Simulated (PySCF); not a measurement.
A small calculation by hand: oscillator strength and radiative lifetime

Cl2GeH, SMILES [Cl][GeH][Cl] (connectivity only; charge and spin as stated), charge +1, multiplicity 1.

Geometry optimised at r2SCAN-D4/def2-TZVP. The multiplicity is an assumed one; other spin states were not compared. The isomer is the one that the SMILES or the coordinates give; other isomers of the formula were not compared.

TDDFT-PBE0/def2-SVPD in PySCF puts the first singlet state with f over 0.02 at 5.68 eV (vertical), with the transition dipole (0.000, 0.555, 0.000) in atomic units.

### Question
Find the oscillator strength, the wavelength and the radiative lifetime that this transition would have in vacuum if emission retraced absorption.

### Answer

|μ|² = 0.3080 au, so |μ| = 1.41 D. ΔE = 5.68/27.211 = 0.2087 hartree. f = (2/3) ΔE |μ|² = 0.043 (the program prints 0.043).
λ = 1239.84/5.68 = 218 nm; ν = 45812 cm⁻¹.
Einstein's coefficient A = 0.6670 ν² f s⁻¹ (ν in cm⁻¹) = 6.0e7 s⁻¹, so τ = 1/A = 17 ns. This state is S3; the lower singlets have f = 0.000, 0.000. The figure is the radiative limit of this one transition; relaxation, internal conversion, crossing to triplets and a medium change what is measured.
